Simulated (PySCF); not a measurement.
Gas-phase reaction: 4 SnI₂ + O₂ → 2 SnI₄ + 2 SnO

Computed with PySCF (xtb for GFN2) and rigid-rotor harmonic-oscillator thermochemistry at 1 bar. † marks an energy on the PBE0/def2-TZVP geometry and frequencies; other levels use their own. MP2 freezes the core. Open shells (unrestricted): O₂ (multiplicity 3); the rest are closed-shell singlets. GFN2 has no spin-polarisation term. I, Sn: scalar-relativistic def2 core potential, no spin-orbit coupling. MP2 isn't extrapolated to the basis-set limit; its ΔH°(298 K) is -192.7 kJ in def2-SVP and -244.8 kJ in def2-TZVPP. The harmonic model lacks anharmonicity and excited electronic states, which grow with temperature; levels with a mode under 35 cm⁻¹ are left out. Soft modes under 120 cm⁻¹ make the harmonic entropy rough for SnI₂, SnI₄.

ΔH° and ΔS° at 298 K: BLYP/def2-TZVP† -28 kJ, -225 J/K; GFN2-xTB 92 kJ, -205 J/K; MP2/def2-SVP† -193 kJ, -225 J/K; PBE/def2-TZVP† -57 kJ, -225 J/K; PBE0/def2-SVP† 35 kJ, -225 J/K.

Question: With the heat capacities included, give log10 K (1 bar) at 500, 800, 1000, 1400, 2500 K from BLYP/def2-TZVP†, GFN2-xTB, MP2/def2-SVP†, PBE/def2-TZVP†, PBE0/def2-SVP†.

Answer: 
| T (K) | BLYP/def2-TZVP† | GFN2-xTB | MP2/def2-SVP† | PBE/def2-TZVP† | PBE0/def2-SVP† |
|---|---|---|---|---|---|
| 500 | -8.7 | -20.2 | 8.5 | -5.7 | -15.4 |
| 800 | -9.6 | -16.3 | 1.2 | -7.7 | -13.7 |
| 1000 | -9.8 | -14.9 | -1.2 | -8.3 | -13.1 |
| 1400 | -9.9 | -13.3 | -3.8 | -8.9 | -12.3 |
| 2500 | -9.8 | -11.2 | -6.4 | -9.2 | -11.2 |
